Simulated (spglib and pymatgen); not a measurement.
Space group I4/mmm (No. 139); a = 7.220 Å, b = 7.220 Å, c = 4.145 Å, α = 90.00°, β = 90.00°, γ = 90.00°

```json
[
 {"atom": "Be", "site": "8j", "symmetry": "m2m.", "x": "0.0000", "y": "0.2122", "z": "0.5000"},
 {"atom": "Be", "site": "8i", "symmetry": "m2m.", "x": "0.0000", "y": "0.3485", "z": "0.0000"},
 {"atom": "Be", "site": "8f", "symmetry": "..2/m", "x": "0.2500", "y": "0.2500", "z": "0.2500"},
 {"atom": "V", "site": "2a", "symmetry": "4/mmm", "x": "0.0000", "y": "0.0000", "z": "0.0000"}
]
```

Q: Expand the sites to the full conventional cell.

A: 26 atoms, in fractional coordinates:

```
atom       x       y       z
----  ------  ------  ------
Be    0.0000  0.2122  0.5000
Be    0.0000  0.7878  0.5000
Be    0.2122  0.0000  0.5000
Be    0.2878  0.5000  0.0000
Be    0.5000  0.2878  0.0000
Be    0.5000  0.7122  0.0000
Be    0.7122  0.5000  0.0000
Be    0.7878  0.0000  0.5000
Be    0.0000  0.3485  0.0000
Be    0.0000  0.6515  0.0000
Be    0.1515  0.5000  0.5000
Be    0.3485  0.0000  0.0000
Be    0.5000  0.1515  0.5000
Be    0.5000  0.8485  0.5000
Be    0.6515  0.0000  0.0000
Be    0.8485  0.5000  0.5000
Be    0.2500  0.2500  0.2500
Be    0.2500  0.2500  0.7500
Be    0.2500  0.7500  0.2500
Be    0.2500  0.7500  0.7500
Be    0.7500  0.2500  0.2500
Be    0.7500  0.2500  0.7500
Be    0.7500  0.7500  0.2500
Be    0.7500  0.7500  0.7500
V     0.0000  0.0000  0.0000
V     0.5000  0.5000  0.5000
```

Coordinates from mp-571438 of the Materials Project (computed, not measured). Analysis: spglib and pymatgen, 0.01 Å.
